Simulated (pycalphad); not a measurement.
All values are pycalphad results on the COST 507 light-alloy database (1999) (1 atm), not direct measurements. The database dates from 1999; later assessments differ in places, in temperatures and in the compounds included.

Molar enthalpy of Cu-57.7Al (at.%) in equilibrium (SER reference):

| T (°C) | H (kJ/mol) | phases |
|---|---|---|
| 1777 | 49.00 | LIQUID |
| 1697 | 46.50 | LIQUID |
| 1617 | 44.00 | LIQUID |
| 1537 | 41.51 | LIQUID |
| 1457 | 39.01 | LIQUID |
| 1377 | 36.51 | LIQUID |
| 1297 | 34.01 | LIQUID |
| 1217 | 31.52 | LIQUID |
| 1137 | 29.02 | LIQUID |
| 1057 | 26.52 | LIQUID |
| 977 | 24.05 | LIQUID |
| 897 | 21.59 | LIQUID |
| 817 | 19.16 | LIQUID |
| 777 | 17.95 | LIQUID |
| 737 | 16.56 | LIQUID + ALCU_EPSILON |
| 657 | 10.52 | LIQUID + ALCU_EPSILON |
| 577 | -2.92 | ALCU_ETA + ALCU_THETA |
| 537 | -4.18 | ALCU_ETA + ALCU_THETA |
| 497 | -5.41 | ALCU_ETA + ALCU_THETA |
| 417 | -7.78 | ALCU_ETA + ALCU_THETA |
| 337 | -10.05 | ALCU_ETA + ALCU_THETA |
| 257 | -12.24 | ALCU_ETA + ALCU_THETA |

Cooling from 777 °C to 577 °C, across the freezing range, releases 20.9 kJ/mol, or 492 J/g. The slope is 30 J/(mol K) in the liquid and 32 J/(mol K) just below the solidus, where it includes any heat of precipitation. Liquidus 740 °C, solidus 596 °C. Changes were sought between steps of 40 K, so a narrower field can be missed.

Database names, with the compositions (at.%) that they take in these runs: ALCU_EPSILON: Cu 54-56 Al 44-46; ALCU_ETA: Cu 50 Al 49; ALCU_THETA: Al 67 Cu 33.
